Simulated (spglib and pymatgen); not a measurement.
```cif
data_Ba4Cu8Er2O16
_chemical_formula_sum 'Ba4 Er2 Cu8 O16'
_space_group_name_H-M_alt 'Cmmm'
_space_group_IT_number 65
_space_group_name_Hall '-C 2 2'
_cell_length_a 3.89120
_cell_length_b 27.46397
_cell_length_c 3.87346
_cell_angle_alpha 90.000
_cell_angle_beta 90.000
_cell_angle_gamma 90.000
loop_
_space_group_symop_operation_xyz
  'x, y, z'
  '-x, -y, -z'
  '-x, -y, z'
  'x, y, -z'
  'x, -y, -z'
  '-x, y, z'
  '-x, y, -z'
  'x, -y, z'
  'x+1/2, y+1/2, z'
  '-x+1/2, -y+1/2, -z'
  '-x+1/2, -y+1/2, z'
  'x+1/2, y+1/2, -z'
  'x+1/2, -y+1/2, -z'
  '-x+1/2, y+1/2, z'
  '-x+1/2, y+1/2, -z'
  'x+1/2, -y+1/2, z'
loop_
_atom_site_label
_atom_site_type_symbol
_atom_site_symmetry_multiplicity
_atom_site_Wyckoff_symbol
_atom_site_fract_x
_atom_site_fract_y
_atom_site_fract_z
_atom_site_occupancy
Ba1 Ba 4 j 0.50000 0.13540 0.50000 1
Er1 Er 2 c 0.00000 0.50000 0.50000 1
Cu1 Cu 4 i 0.00000 0.06058 0.00000 1
Cu2 Cu 4 i 0.00000 0.21256 0.00000 1
O1 O 4 i 0.00000 0.28154 0.00000 1
O2 O 4 i 0.00000 0.44889 0.00000 1
O3 O 4 j 0.50000 0.44879 0.50000 1
O4 O 4 i 0.00000 0.14518 0.00000 1
```

Decompose the zone-centre vibrations into irreducible representations and say which are IR or Raman active.

Point group mmm, 15 atoms in the primitive cell, 45 modes. Γ = 7Ag + 7B1g + 7B3g + 8B1u + 8B2u + 8B3u. Acoustic: B1u + B2u + B3u. IR active: 7B1u + 7B2u + 7B3u. Raman active: 7Ag + 7B1g + 7B3g. Silent: none. (Labels as in phonopy's character tables, standard setting.)

Structure: Materials Project mp-6583, relaxed with DFT. Worked out with spglib and pymatgen to 0.01 Å.
